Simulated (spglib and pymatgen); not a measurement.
Space group C2/c (No. 15); a = 13.916 Å, b = 5.429 Å, c = 15.265 Å, α = γ = 90.00°, β = 91.18°

```tsv
atom	site	symmetry	x	y	z
Ba	8f	1	0.1902	0.0476	0.6206
Ca	4e	2	0.0000	0.4415	0.2500
V	8f	1	0.3819	0.4940	0.1229
Co	4b	-1	0.0000	0.5000	0.0000
F	8f	1	0.1630	0.2087	0.2767
F	8f	1	0.4189	0.3056	0.0139
F	8f	1	0.3740	0.2121	0.2014
F	8f	1	0.1223	0.2937	0.4529
F	8f	1	0.0110	0.0853	0.1589
F	8f	1	0.2506	0.4432	0.0839
F	8f	1	0.0574	0.5807	0.1222
```

Primitive lattice vectors (Å):
```
 6.9579  -2.7146   0.0000
 6.9579   2.7146   0.0000
-0.3142   0.0000  15.2620
```

**Question.** Give the reciprocal lattice vectors (with 2π) and the volume of the Brillouin zone.

**Answer.** rows in 1/Å:
```
 0.4515  -1.1573   0.0093
 0.4515   1.1573   0.0093
 0.0000   0.0000   0.4117
```

Zone volume 0.4302 Å⁻³.

**Question.** Reduce the Γ-centred 8×8×4 Monkhorst–Pack mesh by symmetry and time reversal: how many points are left?

**Answer.** 78 of 256.

The structure is the DFT-relaxed one (GGA, GGA+U or r2SCAN) of Materials Project entry mp-1203415. (spglib and pymatgen; tolerance 0.01 Å.)
